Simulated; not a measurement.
Job for the program: R-r2SCAN/def2-TZVPP on C3H8O2 (SMILES COCCO).

Input for the program:
```yaml
crystal:
  periodic: [false, false, false]
  atoms:
    - {symbol: C, position_ang: [1.92607810, 0.44640161, 0.13500434]}
    - {symbol: O, position_ang: [0.53147938, 0.63177631, 0.24361194]}
    - {symbol: C, position_ang: [-0.19513635, -0.58447147, 0.28687774]}
    - {symbol: C, position_ang: [-1.66600952, -0.23298419, 0.26796552]}
    - {symbol: O, position_ang: [-2.02556407, 0.45791965, -0.91695678]}
    - {symbol: H, position_ang: [2.38442290, 1.43341039, 0.09948573]}
    - {symbol: H, position_ang: [2.32356402, -0.10195649, 0.99821524]}
    - {symbol: H, position_ang: [2.18536165, -0.10418728, -0.77783220]}
    - {symbol: H, position_ang: [0.05556272, -1.20285444, -0.58560614]}
    - {symbol: H, position_ang: [0.05289826, -1.14999619, 1.19641820]}
    - {symbol: H, position_ang: [-1.90613184, 0.36281847, 1.15758816]}
    - {symbol: H, position_ang: [-2.26297921, -1.14572844, 0.29737034]}
    - {symbol: H, position_ang: [-1.40354604, 1.18985207, -1.01062900]}
basis:
  gaussian:
    orbitals: def2-TZVPP
hamiltonian:
  xc: {name: r2SCAN}
scf: {lower_state_search: off}
```

Output:

```
WARN dft: RAYON_NUM_THREADS=1 ignored (pool sized by the plan → 1); use --threads N
Functional definition: r2SCAN
these checks for a lower state are left out or cut short: stability, starts, cluster_reference, orbital_swaps, neighbouring_geometries, increment
integrals: 0.18 GiB planned
1314 factors; their error is unknown
mean field: 1.41 GiB planned
mean field evaluation 1: about -7323.7101 eV, gradient 7.0e1 eV
mean field evaluation 2: about -7313.5431 eV, gradient 1.0e2 eV
mean field evaluation 4: about -7333.9627 eV, gradient 5.5e0 eV
mean field evaluation 8: about -7334.0231 eV, gradient 2.7e-1 eV
mean field evaluation 16: about -7333.9844 eV, gradient 3.4e-4 eV
mean field -7333.98437493 eV, -269.5189546255 hartree, gradient 6.5e-6 eV, S^2 0.000000; 0 other end points of the search recorded, 0 dependent functions left out
reference -7333.98438731 eV, -269.5189550805 hartree; 21, 21 occupied and 246, 246 virtual orbitals, 1314 factors
Total energy: -7333.98438731 eV, -269.5189550805 hartree
Checks for a lower state left out: stability, starts, cluster_reference, orbital_swaps, neighbouring_geometries, increment
```

Self-consistency was reached.

Cost: roughly 4 core-seconds.
